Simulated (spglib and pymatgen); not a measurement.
Li$_{6}$ZnO$_{4}$ in P4₂/nmc

Space group P4₂/nmc, origin choice 1 (No. 137); a = b = 6.4790 Å, c = 4.6069 Å, α = β = γ = 90.00°

| atom | site | symmetry | x | y | z |
|---|---|---|---|---|---|
| Li | 4d | 2mm. | 0.5000 | 0.0000 | 0.0434 |
| Li | 8f | ..2 | 0.2187 | 0.2187 | 0.0000 |
| Zn | 2b | -4m2 | 0.0000 | 0.0000 | 0.5000 |
| O | 8g | .m. | 0.2638 | 0.0000 | 0.2825 |

Question: List all atoms of the conventional cell.

Answer: 22 atoms, in fractional coordinates:

| atom | x | y | z |
|---|---|---|---|
| Li | 0.0000 | 0.5000 | 0.4566 |
| Li | 0.0000 | 0.5000 | 0.9566 |
| Li | 0.5000 | 0.0000 | 0.0434 |
| Li | 0.5000 | 0.0000 | 0.5434 |
| Li | 0.2187 | 0.2187 | 0.0000 |
| Li | 0.2187 | 0.7813 | 0.0000 |
| Li | 0.2813 | 0.2813 | 0.5000 |
| Li | 0.2813 | 0.7187 | 0.5000 |
| Li | 0.7187 | 0.2813 | 0.5000 |
| Li | 0.7187 | 0.7187 | 0.5000 |
| Li | 0.7813 | 0.2187 | 0.0000 |
| Li | 0.7813 | 0.7813 | 0.0000 |
| Zn | 0.0000 | 0.0000 | 0.5000 |
| Zn | 0.5000 | 0.5000 | 0.0000 |
| O | 0.0000 | 0.2638 | 0.7175 |
| O | 0.0000 | 0.7362 | 0.7175 |
| O | 0.2362 | 0.5000 | 0.2175 |
| O | 0.2638 | 0.0000 | 0.2825 |
| O | 0.5000 | 0.2362 | 0.7825 |
| O | 0.5000 | 0.7638 | 0.7825 |
| O | 0.7362 | 0.0000 | 0.2825 |
| O | 0.7638 | 0.5000 | 0.2175 |

The structure is the DFT-relaxed one (GGA, GGA+U or r2SCAN) of Materials Project entry mp-14495. Worked out with spglib and pymatgen to 0.01 Å.
